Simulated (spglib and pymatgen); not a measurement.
Rb₂Mn₃Te₄: a form to analyse

The cell below is in an arbitrary setting: basis, origin, orientation and order of atoms are not standard.

```
Rb2Mn3Te4
1.0
   -4.20653    -9.46840     1.47823
   -4.64184     0.51810     4.57840
   -5.08357     9.91833    -6.27638
Mn Rb Te
6 4 8
Direct
  0.80708   0.65199   0.54354
  0.80708   0.15199   0.57102
  0.80708   0.65199   0.07102
  0.80708   0.15199   0.30728
  0.80708   0.65199   0.80728
  0.80708   0.15199   0.04354
  0.30708   0.13830   0.18124
  0.30708   0.66568   0.93332
  0.30708   0.16568   0.68124
  0.30708   0.63830   0.43332
  0.59382   0.48906   0.33026
  0.02034   0.31492   0.78430
  0.02034   0.27580   0.28430
  0.02034   0.81492   0.54352
  0.02034   0.77580   0.04352
  0.59382   0.98906   0.57104
  0.59382   0.02818   0.07104
  0.59382   0.52818   0.83026
```

What is the symmetry of this crystal? Give space group, standard cell and sites.

Orthorhombic, point group mmm, Pearson symbol oI36; the primitive cell holds 18 atoms. Sites, in one of the equivalent choices of origin:

Space group Ibam (No. 72); a = 6.5404 Å, b = 12.7910 Å, c = 15.2229 Å, α = 90.00°, β = 90.00°, γ = 90.00°

```tsv
atom	site	symmetry	x	y	z
Rb	8j	..m	0.2363	0.3760	0.0000
Mn	4a	222	0.0000	0.0000	0.2500
Mn	8g	.2.	0.0000	0.2637	0.2500
Te	16k	1	0.2304	0.1296	0.1434
```

Structure: Materials Project mp-1209522, relaxed with DFT. By spglib and pymatgen, symprec 0.01 Å.
